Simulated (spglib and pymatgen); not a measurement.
# K$_{2}$LiNbO$_{4}$ in P2₁/c

Space group P2₁/c (No. 14); a = 5.929 Å, b = 8.275 Å, c = 12.467 Å, α = 90.00°, β = 104.77°, γ = 90.00°

```json
[
 {"atom": "K", "site": "4e", "symmetry": "1", "x": "0.3709", "y": "0.0094", "z": "0.1588"},
 {"atom": "K", "site": "4e", "symmetry": "1", "x": "0.1752", "y": "0.2568", "z": "0.3620"},
 {"atom": "Li", "site": "4e", "symmetry": "1", "x": "0.3626", "y": "0.4747", "z": "0.0901"},
 {"atom": "Nb", "site": "4e", "symmetry": "1", "x": "0.8493", "y": "0.2795", "z": "0.0675"},
 {"atom": "O", "site": "4e", "symmetry": "1", "x": "0.1765", "y": "0.2993", "z": "0.1178"},
 {"atom": "O", "site": "4e", "symmetry": "1", "x": "0.2431", "y": "0.6974", "z": "0.0881"},
 {"atom": "O", "site": "4e", "symmetry": "1", "x": "0.6931", "y": "0.4477", "z": "0.1214"},
 {"atom": "O", "site": "4e", "symmetry": "1", "x": "0.7657", "y": "0.0731", "z": "0.1003"}
]
```

How many optical modes are there at Γ, of which symmetry, and which show in IR and Raman spectra?

Point group 2/m, 32 atoms in the primitive cell, 96 modes. Γ = 24Ag + 24Bg + 24Au + 24Bu. Acoustic: Au + 2Bu. IR active: 23Au + 22Bu. Raman active: 24Ag + 24Bg. Silent: none. (Labels as in phonopy's character tables, standard setting.)

The structure is the DFT-relaxed one (GGA, GGA+U or r2SCAN) of Materials Project entry mp-759900. Analysis: spglib and pymatgen, 0.01 Å.
